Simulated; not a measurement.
# Decaying states in the gap of ScSF

A new crystal, ScSF: structure, gap and complex bands. It is built by putting Sc for Lu in the LuSF structure of space group R-3m, with the volume rescaled by atomic radii. The parent structure comes from the Materials Project.

Method: r2SCAN DFT, plane waves, PAW files, in the first sound run; inputs show where later runs differ.

Report form: the programs' logs are mostly left out.

The structure was built from a prototype and need not be the compound's stable phase.

### 1. Starting point

Symmetry: R-3m, No. 166, trigonal system. The conventional cell has a = 3.791 Å, b = 3.791 Å, c = 23.721 Å, α = 90.00°, β = 90.00°, γ = 120.00°. Sc has 6 S at 2.58 Å nearest. Nearest to Sc lie 6 F at 2.19 Å and 2 S at 2.58 Å. S has 4 Sc at 2.58 Å nearest. F has 3 Sc at 2.19 Å and 3 F at 2.19 Å nearest. It derives from LuSF. Sc for Lu in the LuSF structure of space group R-3m. Farther neighbours and most contacts between anions are not listed.

Coordinates:

```cif
data_structure
_symmetry_space_group_name_H-M 'P 1'
_symmetry_Int_Tables_number 1
_cell_length_a 8.2042
_cell_length_b 8.2042
_cell_length_c 8.2042
_cell_angle_alpha 26.714
_cell_angle_beta 26.714
_cell_angle_gamma 26.714
_cell_volume 98.39
loop_
_atom_site_label
_atom_site_type_symbol
_atom_site_fract_x
_atom_site_fract_y
_atom_site_fract_z
_atom_site_occupancy
Sc1 Sc 0.00000 0.00000 0.00000 1
Sc2 Sc 0.50000 0.50000 0.50000 1
S3 S 0.60894 0.60894 0.60894 1
S4 S 0.39106 0.39106 0.39106 1
F5 F 0.83237 0.83237 0.83237 1
F6 F 0.16763 0.16763 0.16763 1
```

### 2. Cell and atoms at rest

The substituted atoms don't fit the parent's cell, so cell and atoms relax together. A small smearing keeps the run stable in case the gap closes on the way.

File input.yaml:

```yaml
crystal:
  lattice:
    - [1.8953199347, 1.0942634745, 7.9069425948]
    - [-1.8953199347, 1.0942634745, 7.9069425948]
    - [0.0, -2.188526949, 7.9069425948]
  atoms:
    - { symbol: Sc, position: [0.0, 0.0, 0.0] }
    - { symbol: Sc, position: [0.5, 0.5, 0.5] }
    - { symbol: S, position: [0.60894203, 0.60894203, 0.60894203] }
    - { symbol: S, position: [0.39105797, 0.39105797, 0.39105797] }
    - { symbol: F, position: [0.8323716, 0.8323716, 0.8323716] }
    - { symbol: F, position: [0.1676284, 0.1676284, 0.1676284] }
kpoints:
  mp_grid: { grid: [6, 6, 6] }
scf:
  occupations: { method: gaussian, width: 0.03 }
hamiltonian:
  xc: r2scan
output:
  forces: true
  stress: true
relax:
  f_tol: 0.02
  max_steps: 60
  cell: {}
```

Command:

```bash
$ dft run input.yaml --threads 2 --pin off --max-ram 4096MiB --backend cpu --events-out ev --progress --plain --runs-dir out
```

Run time: 46 s. Hardware: 2 threads of Arm Neoverse V2, shared host; peak memory 0.68 GiB.

The steps of the relaxation:

| step | energy less that of the first step (eV) | largest force component (eV/Å) | pressure (GPa) | volume (Å³) |
| --- | --- | --- | --- | --- |
| 1 | 0.0000 | 0.0984 | 1.08 | 98.39 |
| 2 | -0.0036 | 0.0890 | -0.15 | 99.43 |
| 3 | -0.0147 | 0.1431 | -0.52 | 99.67 |
| 4 | -0.0541 | 0.2204 | -0.99 | 99.63 |
| 5 | -0.1072 | 0.3075 | -1.68 | 99.21 |
| 6 | -0.1039 | 0.3288 | -0.16 | 96.71 |
| 7 | -0.1299 | 0.0155 | 0.06 | 97.37 |
| 8 | -0.1299 | 0.0029 | -0.01 | 97.40 |
| 9* | -0.1291 | 0.0028 | -0.01 | 97.40 |

Relaxation steps marked * repeat the geometry before them on a plane-wave basis chosen anew for their cell, so energy and pressure can jump there. Relaxation step 6 was tried and not accepted.

The run keeps the 12 symmetry operations that it works with, so distortions that break them were not tested.

| conventional cell, symmetrised | before | after | change |
| --- | --- | --- | --- |
| a (Å) | 3.791 | 3.743 | -1.3 % |
| b (Å) | 3.791 | 3.743 | -1.3 % |
| c (Å) | 23.721 | 24.087 | +1.5 % |
| volume (Å³/atom) | 16.40 | 16.23 | -1.0 % |

The atoms that moved most (Å, as changes of fractional coordinates times the final cell):

| atom | dx | dy | dz | length |
| --- | --- | --- | --- | --- |
| F6 | 0.000 | 0.000 | 0.364 | 0.364 |
| F5 | 0.000 | 0.000 | -0.364 | 0.364 |
| S4 | 0.000 | 0.000 | 0.014 | 0.014 |
| S3 | 0.000 | 0.000 | -0.014 | 0.014 |

Numbers from this step:

| Item | Value |
| --- | --- |
| free energy | -7724.8295 eV |
| Fermi energy | 8.182 eV |
| pressure | -0.01182 GPa |

The largest force component on a free atom ends at 0.0028 eV/Å.

### 3. The bulk crystal and its band edges

The energy window and the wavevectors of the next steps follow from the band edges, so these are searched first, off the mesh as well.

File input.yaml:

```yaml
crystal:
  lattice:
    - [1.8713030285, 1.0803973073, 8.0290048638]
    - [-1.8713030285, 1.0803973073, 8.0290048638]
    - [0.0, -2.1607946145, 8.0290048638]
  atoms:
    - { symbol: Sc, position: [0.0, 0.0, 0.0] }
    - { symbol: Sc, position: [0.5, 0.5, 0.5] }
    - { symbol: S, position: [0.6083700292, 0.6083700292, 0.6083700292] }
    - { symbol: S, position: [0.3916299708, 0.3916299708, 0.3916299708] }
    - { symbol: F, position: [0.8172465065, 0.8172465065, 0.8172465065] }
    - { symbol: F, position: [0.1827534935, 0.1827534935, 0.1827534935] }
kpoints:
  mp_grid: { grid: [8, 8, 8] }
  band_path: { path: [VBM, CBM], npoints: 30 }
scf:
  occupations: { method: fixed }
hamiltonian:
  xc: r2scan
output:
  eigenvalues: true
  write_potential: true
  write_density: true
  volumetric_format: npy
  elf: true
```

It took 18 s on 2 threads; peak memory 0.66 GiB.

Numbers from this step:

```
free energy         : -7724.8310 eV
Fermi energy        : 7.243 eV
gap on the k-mesh   : 1.879 eV
gap on path         : 1.879 eV, by band count; negative where bands overlap
direct gap on path  : 2.455 eV
edge places on path : 0, 1.004 1/A along the path
```

Electronic bands along the path, in eV, zero at the Fermi level (highest filled level under fixed occupations); v1 is the highest filled band, c1 the lowest empty one:

| point | v4 | v3 | v2 | v1 | c1 | c2 | c3 | c4 |
| --- | --- | --- | --- | --- | --- | --- | --- | --- |
| VBM | -1.90 | -0.78 | 0.00 | 0.00 | 2.46 | 2.46 | 2.50 | 2.90 |
| halfway | -1.87 | -1.78 | -0.91 | -0.69 | 2.22 | 2.56 | 2.88 | 3.57 |
| CBM | -2.57 | -1.72 | -1.51 | -1.10 | 1.88 | 2.58 | 2.95 | 3.35 |

Valence density in the ac plane of the conventional cell at fractional y = 0.000, with atoms of Sc and S and F within 0.2 Å of it. It is the smooth field of the valence electrons, not physical close to the nuclei.

Ten steps, logarithmic in the rise over the least value, from '0' (0.02 × 1e0 e/Å³) to '9' (9.17 × 1e0 e/Å³), each cell a mean:
```
77532222222467
00112233221100
00000111110000
65321122211246
98631111112479
22101111110112
00012233321100
11111222221111
44432111122344
45543100123454
43321000001233
88631122112578
77531111112467
44321000011334
45543210123554
44332111112334
00011233221100
00012233321100
43210111111123
98632111112479
44211122211234
00000111110000
11112233322111
88632222222578
```
Columns run along a (3.7 Å), rows up along c (24.1 Å), edges of the conventional cell, whose origin can differ from the input's. Atoms in or near the plane, at fractional coordinates: Sc at (0.00, 0.00), Sc at (0.00, 0.50), S at (0.00, 0.61), S at (0.00, 0.39), F at (0.00, 0.82), F at (0.00, 0.18).

Electrostatic potential energy in the ac plane of the conventional cell at fractional y = 0.000, with atoms of Sc and S and F within 0.2 Å of it. With pseudopotentials it is smooth inside the atoms' cores, unlike the true potential.

Ten even steps from '0' (-33 eV) to '9' (13 eV), each cell a mean:
```
12468999987532
99999999999999
99999999999999
67898887888986
01598888889841
99999999999999
99999988899999
99998887889999
55788888888765
21269999998511
77899999999887
01268999987420
12468999987532
66899999999876
21268999998411
67888887888876
99998888889999
99999988999999
89999999999999
01598877888830
88998888889998
99999999999999
88999998999988
01368899987520
```
Columns run along a (3.7 Å; values clipped at the 3rd and 97th percentile), rows up along c (24.1 Å), edges of the conventional cell, whose origin can differ from the input's. Atoms in or near the plane, at fractional coordinates: Sc at (0.00, 0.00), Sc at (0.00, 0.50), S at (0.00, 0.61), S at (0.00, 0.39), F at (0.00, 0.82), F at (0.00, 0.18).

ELF in the ac plane of the conventional cell at fractional y = 0.000, with atoms of Sc and S and F within 0.2 Å of it. It is the smooth field of the valence electrons, not physical close to the nuclei.

Ten even steps from '_' (0.02) to '@' (0.85), each cell a mean:
```
++++==::::==****++==::--++++
____..==##%%%%%%%%##**--..__
________..::::::::....______
****==..______..______--++**
##%%%%++..__________::##%%%%
::::....::--++++==--......::
____..==##%%@@@@@@%%**::____
........::::----::::::......
##%%%%##++::____..--**%%%%##
--**@@@@%%++..__--##@@@@%%==
##****==::..______..--++**##
++****::______..______==**++
++++==..____....______--++++
%%%%##**--..______::++**##%%
::++@@@@%%++..__--##@@@@##==
######**--..______::==**####
......::--========--::....__
____..--**%%@@@@@@%%++::____
==--::....::------::....--==
##%%%%++..__________::##@@%%
++==--..______..______::==++
______..::--------::::______
____..==##%%%%@@%%%%**::..__
==****--::--======::..==**++
```
Columns run along a (3.7 Å), rows up along c (24.1 Å), edges of the conventional cell, whose origin can differ from the input's. Atoms in or near the plane, at fractional coordinates: Sc at (0.00, 0.00), Sc at (0.00, 0.50), S at (0.00, 0.61), S at (0.00, 0.39), F at (0.00, 0.82), F at (0.00, 0.18).

The searched edges give 1.88 eV, as on the mesh.

### 4. Complex bands, plane (001)

This step: r2SCAN DFT, plane waves, PAW files; complex bands by layer matching along the plane's normal.

The same crystal is laid in a cell whose first two vectors span the (001) plane (indices of the standard conventional cell, whose axes can be ordered otherwise than in the bulk input). At fixed energy and wavevector in the plane the solver finds all kz, real and complex. A few wavevectors are listed, (0, 0), (-0.5, -0.5) and (0.5, 0) in units of the plane's reciprocal vectors; the slowest state needn't be among them.

File input.yaml:

```yaml
crystal:
  lattice:
    - [3.742606057, 0.0, 0.0]
    - [1.871303029, 3.241191922, 0.0]
    - [1.871303029, 1.080397307, 8.029004864]
  atoms:
    - { symbol: Sc, position: [0.0, 0.0, 0.0] }
    - { symbol: Sc, position: [0.5, 0.5, 0.5] }
    - { symbol: S, position: [0.3916299708, 0.3916299708, 0.8251100876] }
    - { symbol: S, position: [0.6083700292, 0.6083700292, 0.1748899124] }
    - { symbol: F, position: [0.1827534935, 0.1827534935, 0.4517395195] }
    - { symbol: F, position: [0.8172465065, 0.8172465065, 0.5482604805] }
kpoints:
  mp_grid: { grid: [8, 8, 8] }
scf:
  occupations: { method: fixed }
hamiltonian:
  xc: r2scan
output:
  eigenvalues: true
  transmission:
    leads: [[0, 0]]
    kpoints: [[0.0, 0.0], [-0.5, -0.5], [0.5, 0.0]]
    e_range: [-1.0, 2.88]
    de: 0.08
```

Elapsed: 26 s, on 2 threads; peak memory 0.65 GiB; 40 s of CPU time.

Numbers from this step:

| Quantity | Value |
| --- | --- |
| level to which the leads are filled | 0.9397 eV from the Fermi level |
| decay constant at the filling level, zone centre | 0.2297 Å⁻¹ |
| decay constant at the filling level, slowest listed point | 0.2297 Å⁻¹ |

K parallel (0, 0); values up to 1.5 1/Å, a degenerate pair printed once or twice; energies at which all values exceed this have no row. Table of Im kz of the slowest decaying states by energy, zero at the highest filled level on the SCF mesh:

| energy (eV) | decay 1 (Å⁻¹) | decay 2 (Å⁻¹) | decay 3 (Å⁻¹) | decay 4 (Å⁻¹) |
| --- | --- | --- | --- | --- |
| -1.00 | 0.363 | 1.03 | 1.13 | 1.39 |
| -0.84 | 0.346 | 1.01 | 1.13 | 1.37 |
| -0.60 | 0.104 | 0.301 | 0.985 | 1.14 |
| -0.44 | 0.138 | 0.252 | 0.968 | 1.14 |
| -0.20 | 0.0573 | 0.172 | 0.943 | 1.14 |
| -0.04 | 0.188 | 0.927 | 1.14 | 1.28 |
| 0.12 | 0.174 | 0.201 | 0.910 | 1.14 |
| 0.36 | 0.215 | 0.259 | 0.885 | 1.13 |
| 0.52 | 0.222 | 0.286 | 0.868 | 1.13 |
| 0.76 | 0.228 | 0.309 | 0.841 | 1.13 |
| 0.92 | 0.230 | 0.316 | 0.823 | 1.12 |
| 1.08 | 0.229 | 0.317 | 0.804 | 1.12 |
| 1.32 | 0.225 | 0.312 | 0.775 | 1.11 |
| 1.48 | 0.219 | 0.304 | 0.756 | 1.09 |
| 1.72 | 0.205 | 0.283 | 0.725 | 1.05 |
| 1.88 | 0.191 | 0.262 | 0.704 | 1.02 |
| 2.04 | 0.172 | 0.233 | 0.683 | 0.991 |
| 2.28 | 0.127 | 0.163 | 0.650 | 0.935 |
| 2.44 | 0.0508 | 0.0682 | 0.628 | 0.888 |
| 2.68 | 0.595 | 0.780 | 1.08 | - |
| 2.84 | 0.0250 | 0.573 | 0.602 | 1.07 |

K parallel (-0.5, -0.5); values up to 1.5 1/Å, a degenerate pair printed once or twice; energies at which all values exceed this have no row. Im kz of the slowest decaying states against energy, zero at the highest filled level on the SCF mesh:

| energy (eV) | decay 1 (Å⁻¹) | decay 2 (Å⁻¹) | decay 3 (Å⁻¹) | decay 4 (Å⁻¹) |
| --- | --- | --- | --- | --- |
| -1.00 | 0.240 | 0.380 | 0.866 | 1.30 |
| -0.84 | 0.347 | 0.411 | 0.852 | 1.28 |
| -0.60 | 0.426 | 0.454 | 0.823 | 1.23 |
| -0.44 | 0.458 | 0.485 | 0.794 | 1.20 |
| -0.20 | 0.488 | 0.496 | 0.657 | 1.15 |
| -0.04 | 0.452 | 0.502 | 0.695 | 1.10 |
| 0.12 | 0.429 | 0.510 | 0.724 | 1.05 |
| 0.36 | 0.403 | 0.516 | 0.670 | 0.859 |
| 0.52 | 0.386 | 0.517 | 0.615 | 0.913 |
| 0.76 | 0.359 | 0.512 | 0.573 | 0.862 |
| 0.92 | 0.340 | 0.506 | 0.553 | 0.836 |
| 1.08 | 0.317 | 0.497 | 0.535 | 0.813 |
| 1.32 | 0.276 | 0.478 | 0.511 | 0.780 |
| 1.48 | 0.241 | 0.462 | 0.495 | 0.759 |
| 1.72 | 0.161 | 0.432 | 0.470 | 0.727 |
| 1.88 | 0.405 | 0.451 | 0.704 | 1.08 |
| 2.04 | 0.372 | 0.429 | 0.680 | 1.07 |
| 2.28 | 0.0560 | 0.302 | 0.390 | 0.640 |
| 2.44 | 0.148 | 0.224 | 0.355 | 0.609 |
| 2.68 | 0.201 | 0.272 | 0.553 | 1.03 |
| 2.84 | 0.0938 | 0.186 | 0.232 | 0.504 |

K parallel (0.5, 0); values up to 1.5 1/Å, a degenerate pair printed once or twice; energies at which all values exceed this have no row. Table of Im kz of the slowest decaying states by energy, zero at the highest filled level on the SCF mesh:

| energy (eV) | decay 1 (Å⁻¹) | decay 2 (Å⁻¹) | decay 3 (Å⁻¹) | decay 4 (Å⁻¹) |
| --- | --- | --- | --- | --- |
| -1.00 | 0.240 | 0.380 | 0.866 | 1.30 |
| -0.84 | 0.347 | 0.411 | 0.852 | 1.28 |
| -0.60 | 0.426 | 0.454 | 0.823 | 1.23 |
| -0.44 | 0.458 | 0.485 | 0.794 | 1.20 |
| -0.20 | 0.488 | 0.496 | 0.657 | 1.15 |
| -0.04 | 0.452 | 0.502 | 0.695 | 1.10 |
| 0.12 | 0.429 | 0.510 | 0.724 | 1.05 |
| 0.36 | 0.403 | 0.516 | 0.670 | 0.859 |
| 0.52 | 0.386 | 0.517 | 0.615 | 0.913 |
| 0.76 | 0.359 | 0.512 | 0.573 | 0.862 |
| 0.92 | 0.340 | 0.506 | 0.553 | 0.836 |
| 1.08 | 0.317 | 0.497 | 0.535 | 0.813 |
| 1.32 | 0.276 | 0.478 | 0.511 | 0.780 |
| 1.48 | 0.241 | 0.462 | 0.495 | 0.759 |
| 1.72 | 0.161 | 0.432 | 0.470 | 0.727 |
| 1.88 | 0.405 | 0.451 | 0.704 | 1.08 |
| 2.04 | 0.372 | 0.429 | 0.680 | 1.07 |
| 2.28 | 0.0560 | 0.302 | 0.390 | 0.640 |
| 2.44 | 0.148 | 0.224 | 0.355 | 0.609 |
| 2.68 | 0.201 | 0.272 | 0.553 | 1.03 |
| 2.84 | 0.0938 | 0.186 | 0.232 | 0.504 |

At the listed wavevectors the last open channel is at -0.04 eV and the next at +1.88 eV on the grid. At +0.92 eV, the grid energy nearest the filling level (the middle of the gap on the SCF mesh), the slowest state at the listed wavevectors decays with κ = 0.230 Å⁻¹, its amplitude falling by e over 4.4 Å. Through 1 nm of this crystal that state's transmission falls by exp(−2 × 0.230 Å⁻¹ × 10 Å) = 0.010.

### 5. Complex bands, plane (101)

The same for the (101) plane, at (0, 0) and (0, -0.5), to see how the decay depends on direction.

File input.yaml:

```yaml
crystal:
  lattice:
    - [3.742606057, 0.0, 0.0]
    - [1.871303029, 8.101368862, 0.0]
    - [1.871303029, -0.432244857, 3.212240567]
  atoms:
    - { symbol: Sc, position: [0.0, 0.0, 0.0] }
    - { symbol: Sc, position: [0.0, 0.5, 0.5] }
    - { symbol: S, position: [0.7832599416, 0.8251100876, 0.6083700292] }
    - { symbol: S, position: [0.2167400584, 0.1748899124, 0.3916299708] }
    - { symbol: F, position: [0.365506987, 0.4517395195, 0.8172465065] }
    - { symbol: F, position: [0.634493013, 0.5482604805, 0.1827534935] }
kpoints:
  mp_grid: { grid: [8, 8, 8] }
scf:
  occupations: { method: fixed }
hamiltonian:
  xc: r2scan
output:
  eigenvalues: true
  transmission:
    leads: [[0, 0]]
    kpoints: [[0.0, 0.0], [0.0, -0.5]]
    e_range: [-1.0, 2.88]
    de: 0.06
```

The job ended after 74 s (2 threads; peak memory 1.3 GiB; 2.4 min of CPU time).

Numbers from this step:

```yaml
decay_constant_at_the_filling_level_zone_centre: 0.2168 Å⁻¹
decay_constant_at_the_filling_level_slowest_listed_point: 0.2168 Å⁻¹
```

K parallel (0, 0); values up to 1.5 1/Å, a degenerate pair printed once or twice; energies at which all values exceed this have no row. Im kz of the slowest decaying states against energy, zero at the highest filled level on the SCF mesh:

| energy (eV) | decay 1 (Å⁻¹) | decay 2 (Å⁻¹) | decay 3 (Å⁻¹) | decay 4 (Å⁻¹) |
| --- | --- | --- | --- | --- |
| -1.00 | 0.202 | 0.528 | 0.606 | 0.629 |
| -0.82 | 0.106 | 0.529 | 0.608 | 0.634 |
| -0.64 | 0.142 | 0.529 | 0.609 | 0.639 |
| -0.40 | 0.268 | 0.528 | 0.609 | 0.644 |
| -0.22 | 0.319 | 0.527 | 0.609 | 0.647 |
| -0.04 | 0.356 | 0.524 | 0.608 | 0.649 |
| 0.02 | 0.0372 | 0.0630 | 0.367 | 0.523 |
| 0.14 | 0.0964 | 0.161 | 0.385 | 0.521 |
| 0.32 | 0.142 | 0.231 | 0.409 | 0.516 |
| 0.56 | 0.180 | 0.284 | 0.433 | 0.509 |
| 0.74 | 0.201 | 0.310 | 0.448 | 0.503 |
| 0.92 | 0.217 | 0.327 | 0.459 | 0.495 |
| 1.10 | 0.229 | 0.338 | 0.468 | 0.486 |
| 1.28 | 0.238 | 0.343 | 0.475 | 0.475 |
| 1.52 | 0.244 | 0.343 | 0.459 | 0.482 |
| 1.70 | 0.245 | 0.337 | 0.445 | 0.485 |
| 1.88 | 0.240 | 0.325 | 0.429 | 0.484 |
| 2.06 | 0.229 | 0.308 | 0.411 | 0.435 |
| 2.24 | 0.133 | 0.205 | 0.283 | 0.353 |
| 2.48 | 0.0781 | 0.258 | 0.354 | 0.488 |
| 2.66 | 0.194 | 0.220 | 0.323 | 0.473 |
| 2.84 | 0.0978 | 0.199 | 0.283 | 0.326 |

K parallel (0, -0.5); values up to 1.5 1/Å, a degenerate pair printed once or twice; energies at which all values exceed this have no row. Im kz of the slowest decaying states against energy, zero at the highest filled level on the SCF mesh:

| energy (eV) | decay 1 (Å⁻¹) | decay 2 (Å⁻¹) | decay 3 (Å⁻¹) | decay 4 (Å⁻¹) |
| --- | --- | --- | --- | --- |
| -1.00 | 0.271 | 0.430 | 0.560 | 0.634 |
| -0.82 | 0.330 | 0.445 | 0.570 | 0.636 |
| -0.64 | 0.374 | 0.455 | 0.577 | 0.638 |
| -0.40 | 0.419 | 0.464 | 0.584 | 0.639 |
| -0.22 | 0.446 | 0.468 | 0.586 | 0.638 |
| -0.04 | 0.113 | 0.187 | 0.470 | 0.470 |
| 0.02 | 0.133 | 0.218 | 0.471 | 0.477 |
| 0.14 | 0.164 | 0.263 | 0.471 | 0.490 |
| 0.32 | 0.199 | 0.309 | 0.469 | 0.506 |
| 0.56 | 0.233 | 0.349 | 0.465 | 0.524 |
| 0.74 | 0.254 | 0.369 | 0.460 | 0.534 |
| 0.92 | 0.271 | 0.382 | 0.453 | 0.533 |
| 1.10 | 0.285 | 0.390 | 0.443 | 0.506 |
| 1.28 | 0.297 | 0.394 | 0.425 | 0.473 |
| 1.52 | 0.311 | 0.358 | 0.392 | 0.439 |
| 1.70 | 0.262 | 0.321 | 0.386 | 0.422 |
| 1.88 | 0.331 | 0.375 | 0.406 | 0.515 |
| 2.06 | 0.349 | 0.361 | 0.387 | 0.473 |
| 2.24 | 0.342 | 0.366 | 0.394 | 0.495 |
| 2.48 | 0.312 | 0.332 | 0.360 | 0.366 |
| 2.66 | 0.299 | 0.322 | 0.335 | 0.439 |
| 2.84 | 0.0142 | 0.0197 | 0.250 | 0.338 |

K parallel (0, -0.5). Re kz of states that move upwards against energy, zero at the highest filled level on the SCF mesh:

| energy (eV) | channel 1 (Å⁻¹) | channel 2 (Å⁻¹) |
| --- | --- | --- |
| -1.00 | -0.760 | -0.358 |
| -0.82 | -0.585 | -0.313 |
| -0.64 | -0.460 | -0.266 |
| -0.46 | -0.344 | -0.213 |
| -0.28 | -0.209 | -0.143 |
| -0.10 | - | - |
| 0.02 | - | - |
| 0.08 | - | - |
| 0.26 | - | - |
| 0.44 | - | - |
| 0.62 | - | - |
| 0.80 | - | - |
| 1.04 | - | - |
| 1.22 | - | - |
| 1.40 | - | - |
| 1.58 | - | - |
| 1.76 | - | - |
| 1.94 | -0.871 | - |
| 2.12 | -0.704 | - |
| 2.30 | -0.579 | - |
| 2.48 | -0.449 | - |
| 2.66 | -0.625 | -0.264 |
| 2.84 | - | - |

At the listed wavevectors the last open channel is at -0.04 eV and the next at +1.88 eV on the grid. At +0.92 eV, the grid energy nearest the filling level (the middle of the gap on the SCF mesh), the slowest state at the listed wavevectors decays with κ = 0.217 Å⁻¹, its amplitude falling by e over 4.6 Å; the first such run, plane (001), gave 0.230 Å⁻¹.

(Part 1 of 2 ends here.)

[Logs are printed without paths, hosts, clocks, repeated set-up lines and the standing remarks that a program may print on its own settings, such as how far it seeks lower states.]

[Hosts, paths, dates, database ids (printed as entryN), source tags and the programs' standing remarks are cut or masked in the printed files.]

[New means built here by substitution; the compound itself may be known and measured.]
